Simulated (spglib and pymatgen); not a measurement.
HfIr3: one structure

The cell below is in an arbitrary setting: basis, origin, orientation and order of atoms are not standard.

```
HfIr3
1.0
   -5.04355    -1.27711     2.00675
   -5.81632     2.55728     2.50478
   -2.80538    -4.35107    -2.07208
Hf Ir
1 3
Direct
  0.85951   0.74813   0.90875
  0.35951   0.74813   0.40875
  0.35951   0.74813   0.90875
  0.85951   0.74813   0.40875
```

Determine the space group and list the independent atoms.

Cubic, point group m-3m, Pearson symbol cP4, Cu3Au type structure; the primitive cell holds 4 atoms. Sites, in one of the equivalent choices of origin:

Space group Pm-3m (No. 221); a = 3.943 Å, b = 3.943 Å, c = 3.943 Å, α = 90.00°, β = 90.00°, γ = 90.00°

```tsv
atom	site	symmetry	x	y	z
Hf	1a	m-3m	0.0000	0.0000	0.0000
Ir	3c	4/mm.m	0.0000	0.5000	0.5000
```

Coordinates from mp-2126 of the Materials Project (computed, not measured). By spglib and pymatgen, symprec 0.01 Å.
